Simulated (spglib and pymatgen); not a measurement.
This cell was written in a non-standard basis with a shifted origin.

```
CELL_PARAMETERS angstrom
     -2.62688    -3.97321    17.28269
     12.69844     0.00000   -17.28269
     12.69844     3.97321   -17.28269
ATOMIC_POSITIONS crystal
  Er 0.59765 0.76326 0.76500
  Er 0.50215 0.68326 0.16950
  Er 0.77725 0.06536 0.44460
  Er 0.72505 0.39836 0.39240
  Er 0.94245 0.35376 0.10980
  Er 0.99985 0.00216 0.16720
  Er 0.05205 0.66916 0.21940
  Er 0.29725 0.06296 0.46460
  Er 0.17945 0.30426 0.84680
  Er 0.47985 0.00456 0.14720
  Er 0.27495 0.38426 0.44230
  Er 0.83465 0.71376 0.50200
  S  0.26395 0.85966 0.43130
  S  0.28705 0.25266 0.45440
  S  0.97185 0.81616 0.13920
  S  0.11355 0.55166 0.78090
  S  0.66355 0.51586 0.83090
  S  0.01625 0.20836 0.18360
  S  0.88805 0.46536 0.55540
  S  0.53035 0.91096 0.69770
  S  0.24675 0.15656 0.91410
  S  0.30915 0.50096 0.47650
  S  0.49005 0.81486 0.15740
  S  0.76085 0.85916 0.42820
  S  0.73065 0.15196 0.89800
  S  0.80525 0.25136 0.47260
  S  0.04645 0.91556 0.71380
  S  0.46795 0.56656 0.13530
  S  0.88905 0.60216 0.05640
  S  0.51315 0.20786 0.18050
```

What is the symmetry of this crystal? Give space group, standard cell and sites.

Monoclinic, point group 2/m, Pearson symbol mP30; the primitive cell holds 30 atoms. Sites, in one of the equivalent choices of origin:

Space group P2₁/m (No. 11); a = 10.0716 Å, b = 3.9732 Å, c = 17.4812 Å, α = γ = 90.00°, β = 98.64°

| atom | site | symmetry | x | y | z |
|---|---|---|---|---|---|
| Er | 2e | m | 0.1239 | 0.2500 | 0.4300 |
| Er | 2e | m | 0.5489 | 0.2500 | 0.1146 |
| Er | 2e | m | 0.1886 | 0.2500 | 0.0205 |
| Er | 2e | m | 0.4869 | 0.2500 | 0.3995 |
| Er | 2e | m | 0.1703 | 0.7500 | 0.2184 |
| Er | 2e | m | 0.1879 | 0.2500 | 0.7208 |
| S | 2e | m | 0.3843 | 0.7500 | 0.0324 |
| S | 2e | m | 0.2897 | 0.7500 | 0.3682 |
| S | 2e | m | 0.0071 | 0.2500 | 0.2679 |
| S | 2e | m | 0.3674 | 0.2500 | 0.5311 |
| S | 2e | m | 0.6378 | 0.2500 | 0.2828 |
| S | 2e | m | 0.2690 | 0.2500 | 0.8728 |
| S | 2e | m | 0.0487 | 0.7500 | 0.0759 |
| S | 2e | m | 0.0523 | 0.2500 | 0.5754 |
| S | 2e | m | 0.3189 | 0.2500 | 0.1816 |

Coordinates from mp-2234 of the Materials Project (computed, not measured). Worked out with spglib and pymatgen to 0.01 Å.
